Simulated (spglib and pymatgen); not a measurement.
Space group Cmcm (No. 63); a = 4.2600 Å, b = 14.1862 Å, c = 10.8756 Å, α = β = γ = 90.00°

```json
[
 {"atom": "Ca", "site": "4a", "symmetry": "2/m..", "x": "0.0000", "y": "0.0000", "z": "0.0000"},
 {"atom": "Tl", "site": "4c", "symmetry": "m2m", "x": "0.0000", "y": "0.2567", "z": "0.2500"},
 {"atom": "Br", "site": "8f", "symmetry": "m..", "x": "0.0000", "y": "0.6349", "z": "0.0508"},
 {"atom": "Br", "site": "4c", "symmetry": "m2m", "x": "0.0000", "y": "0.0678", "z": "0.7500"}
]
```

Problem. Generate every atomic position in the conventional cell.

Solution. 20 atoms, in fractional coordinates:

```json
[
 {"atom": "Ca", "x": "0.0000", "y": "0.0000", "z": "0.0000"},
 {"atom": "Ca", "x": "0.0000", "y": "0.0000", "z": "0.5000"},
 {"atom": "Ca", "x": "0.5000", "y": "0.5000", "z": "0.0000"},
 {"atom": "Ca", "x": "0.5000", "y": "0.5000", "z": "0.5000"},
 {"atom": "Tl", "x": "0.0000", "y": "0.2567", "z": "0.2500"},
 {"atom": "Tl", "x": "0.0000", "y": "0.7433", "z": "0.7500"},
 {"atom": "Tl", "x": "0.5000", "y": "0.2433", "z": "0.7500"},
 {"atom": "Tl", "x": "0.5000", "y": "0.7567", "z": "0.2500"},
 {"atom": "Br", "x": "0.0000", "y": "0.3651", "z": "0.5508"},
 {"atom": "Br", "x": "0.0000", "y": "0.3651", "z": "0.9492"},
 {"atom": "Br", "x": "0.0000", "y": "0.6349", "z": "0.0508"},
 {"atom": "Br", "x": "0.0000", "y": "0.6349", "z": "0.4492"},
 {"atom": "Br", "x": "0.5000", "y": "0.1349", "z": "0.0508"},
 {"atom": "Br", "x": "0.5000", "y": "0.1349", "z": "0.4492"},
 {"atom": "Br", "x": "0.5000", "y": "0.8651", "z": "0.5508"},
 {"atom": "Br", "x": "0.5000", "y": "0.8651", "z": "0.9492"},
 {"atom": "Br", "x": "0.0000", "y": "0.0678", "z": "0.7500"},
 {"atom": "Br", "x": "0.0000", "y": "0.9322", "z": "0.2500"},
 {"atom": "Br", "x": "0.5000", "y": "0.4322", "z": "0.2500"},
 {"atom": "Br", "x": "0.5000", "y": "0.5678", "z": "0.7500"}
]
```

Coordinates from mp-1205521 of the Materials Project (computed, not measured). (spglib and pymatgen; tolerance 0.01 Å.)
